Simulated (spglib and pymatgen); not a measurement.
**AgF$_{3}$ in P6₁22**

Space group P6₁22 (No. 178); a = b = 5.027 Å, c = 15.279 Å, α = β = 90.00°, γ = 120.00°

```csv
atom,site,symmetry,x,y,z
Ag,6b,..2,0.5736,0.2868,0.0833
F,12c,1,0.8856,0.3325,0.0028
F,6a,.2.,0.2461,0.0000,0.0000
```

Task: Generate every atomic position in the conventional cell.

Result: 24 atoms, in fractional coordinates:

```
atom       x       y       z
----  ------  ------  ------
Ag    0.2868  0.5736  0.2500
Ag    0.2868  0.7132  0.9167
Ag    0.4264  0.7132  0.5833
Ag    0.5736  0.2868  0.0833
Ag    0.7132  0.2868  0.4167
Ag    0.7132  0.4264  0.7500
F     0.1144  0.4469  0.6639
F     0.1144  0.6675  0.5028
F     0.3325  0.4469  0.8361
F     0.3325  0.8856  0.3305
F     0.4469  0.1144  0.6695
F     0.4469  0.3325  0.4972
F     0.5531  0.6675  0.9972
F     0.5531  0.8856  0.1695
F     0.6675  0.1144  0.8305
F     0.6675  0.5531  0.3361
F     0.8856  0.3325  0.0028
F     0.8856  0.5531  0.1639
F     0.0000  0.2461  0.3333
F     0.0000  0.7539  0.8333
F     0.2461  0.0000  0.0000
F     0.2461  0.2461  0.1667
F     0.7539  0.0000  0.5000
F     0.7539  0.7539  0.6667
```

Structure: Materials Project mp-18536, relaxed with DFT. By spglib and pymatgen, symprec 0.01 Å.
